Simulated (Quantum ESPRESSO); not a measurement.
Rb2LiYF6, space group Fm-3m (No. 225):

```yaml
crystal:
  lattice:
    - [0.00000, 4.35662, 4.35662]
    - [4.35662, 0.00000, 4.35662]
    - [4.35662, 4.35662, 0.00000]
  atoms:
    - { symbol: Rb, position: [0.75000, 0.75000, 0.75000] }
    - { symbol: Rb, position: [0.25000, 0.25000, 0.25000] }
    - { symbol: Li, position: [0.50000, 0.50000, 0.50000] }
    - { symbol: Y, position: [0.00000, 0.00000, 0.00000] }
    - { symbol: F, position: [0.74819, 0.25181, 0.25181] }
    - { symbol: F, position: [0.25181, 0.74819, 0.74819] }
    - { symbol: F, position: [0.25181, 0.74819, 0.25181] }
    - { symbol: F, position: [0.74819, 0.25181, 0.74819] }
    - { symbol: F, position: [0.25181, 0.25181, 0.74819] }
    - { symbol: F, position: [0.74819, 0.74819, 0.25181] }
```
Geometry: a computed entry of the Materials Project; it was not checked against measured cells. It is Rb2LiYF6 in Fm-3m; whether this form has been observed was not checked. Stability against distortions was not tested. Forces on the atoms reach 0.14 eV/Å at this level. The run has no spin polarisation.

| site | Wyckoff letter | site symmetry |
|---|---|---|
| Rb | c | -43m |
| Li | b | m-3m |
| Y | a | m-3m |
| F | e | 4mm |

Cores are frozen. Against all-electron runs on small test molecules, this scheme's |Vzz| missed by −6 to +4 % (−29 % in KF) on F.

**Question.** Where does symmetry force the field gradient to vanish or to be axial, and what does a PBE PAW density (pw.x of a modified build of Quantum ESPRESSO, JTH datasets) with the all-electron reconstruction of Petrilli and co-workers give?

**Answer.** 
```tsv
site	by symmetry	Vzz (a.u.)	η_Q
Rb	vanishes (cubic site)	0	–
Li	vanishes (cubic site)	0	–
Y	vanishes (cubic site)	0	–
F	axial, η = 0 (an axis of order 3 or more)	0.188	0.00
```
